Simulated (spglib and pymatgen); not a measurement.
**EuNi$_{4}$B in P6/mmm**

Space group P6/mmm (No. 191); a = 5.0756 Å, b = 5.0756 Å, c = 6.9046 Å, α = 90.00°, β = 90.00°, γ = 120.00°

```
atom  site  symmetry       x       y       z
----  ----  --------  ------  ------  ------
Eu      1a     6/mmm  0.0000  0.0000  0.0000
Eu      1b     6/mmm  0.0000  0.0000  0.5000
Ni      2c      -6m2  0.3333  0.6667  0.0000
Ni      6i       2mm  0.5000  0.5000  0.2945
B       2d      -6m2  0.3333  0.6667  0.5000
```

Task: Generate every atomic position in the conventional cell.

Result: 12 atoms, in fractional coordinates:

```
atom       x       y       z
----  ------  ------  ------
Eu    0.0000  0.0000  0.0000
Eu    0.0000  0.0000  0.5000
Ni    0.3333  0.6667  0.0000
Ni    0.6667  0.3333  0.0000
Ni    0.0000  0.5000  0.2945
Ni    0.0000  0.5000  0.7055
Ni    0.5000  0.0000  0.2945
Ni    0.5000  0.0000  0.7055
Ni    0.5000  0.5000  0.2945
Ni    0.5000  0.5000  0.7055
B     0.3333  0.6667  0.5000
B     0.6667  0.3333  0.5000
```

Coordinates from mp-1103796 of the Materials Project (computed, not measured). Analysis: spglib and pymatgen, 0.01 Å.
